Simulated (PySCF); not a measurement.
Gas-phase reaction: 2 H3SiOH + 2 SiH3F ⇌ SiF2(OH)2 + 3 SiH4

Computed with PySCF and rigid-rotor harmonic-oscillator thermochemistry at 1 bar. † marks an energy on the PBE0/def2-TZVP geometry and frequencies; other levels use their own. CCSD(T) freezes the core. All species are closed-shell singlets. No R ln 2 is added for the mirror-image form of SiF2(OH)2. H3SiOH, SiF2(OH)2: computed as isolated molecules; such fragments, hydroxides, amides, oligomers or adducts are transient or little studied in the gas. CCSD(T) isn't extrapolated to the basis-set limit; its ΔH°(298 K) is -115.6 kJ in def2-SVP and -109.4 kJ in def2-TZVPP. The harmonic model lacks anharmonicity and excited electronic states, which grow with temperature; levels with a mode under 35 cm⁻¹ are left out. Internal rotation in H3SiOH, SiF2(OH)2 is treated as a harmonic vibration of one conformer, which makes the entropy rough.

```csv
level,"ΔE electronic, kJ","ΔH°(298 K), kJ","ΔS°(298 K), J/K","ΔG°(1400 K), kJ"
CCSD(T)/def2-SVP†,-110,-116,-53,-49
CCSD(T)/def2-TZVPP†,-104,-109,-53,-42
PBE/def2-TZVP†,-99,-104,-53,-37
PBE0/def2-TZVP,-103,-109,-53,-42
r2SCAN/def2-TZVP†,-108,-114,-53,-47
```
ΔH° is lowest at CCSD(T)/def2-SVP† and highest at PBE/def2-TZVP†. No reference value is set beside these.
